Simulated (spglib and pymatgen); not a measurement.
Space group I4/m (No. 87); a = 5.8349 Å, b = 5.8349 Å, c = 8.4444 Å, α = 90.00°, β = 90.00°, γ = 90.00°

```json
[
 {"atom": "Sr", "site": "4d", "symmetry": "-4..", "x": "0.0000", "y": "0.5000", "z": "0.2500"},
 {"atom": "Gd", "site": "2a", "symmetry": "4/m..", "x": "0.0000", "y": "0.0000", "z": "0.0000"},
 {"atom": "Ru", "site": "2b", "symmetry": "4/m..", "x": "0.0000", "y": "0.0000", "z": "0.5000"},
 {"atom": "O", "site": "4e", "symmetry": "4..", "x": "0.0000", "y": "0.0000", "z": "0.2656"},
 {"atom": "O", "site": "8h", "symmetry": "m..", "x": "0.2082", "y": "0.3267", "z": "0.0000"}
]
```

Task: Generate every atomic position in the conventional cell.

Result: 20 atoms, in fractional coordinates:

```
atom       x       y       z
----  ------  ------  ------
Sr    0.0000  0.5000  0.2500
Sr    0.0000  0.5000  0.7500
Sr    0.5000  0.0000  0.2500
Sr    0.5000  0.0000  0.7500
Gd    0.0000  0.0000  0.0000
Gd    0.5000  0.5000  0.5000
Ru    0.0000  0.0000  0.5000
Ru    0.5000  0.5000  0.0000
O     0.0000  0.0000  0.2656
O     0.0000  0.0000  0.7344
O     0.5000  0.5000  0.2344
O     0.5000  0.5000  0.7656
O     0.1733  0.7082  0.5000
O     0.2082  0.3267  0.0000
O     0.2918  0.1733  0.5000
O     0.3267  0.7918  0.0000
O     0.6733  0.2082  0.0000
O     0.7082  0.8267  0.5000
O     0.7918  0.6733  0.0000
O     0.8267  0.2918  0.5000
```

Coordinates from mp-1079192 of the Materials Project (computed, not measured). Analysis: spglib and pymatgen, 0.01 Å.
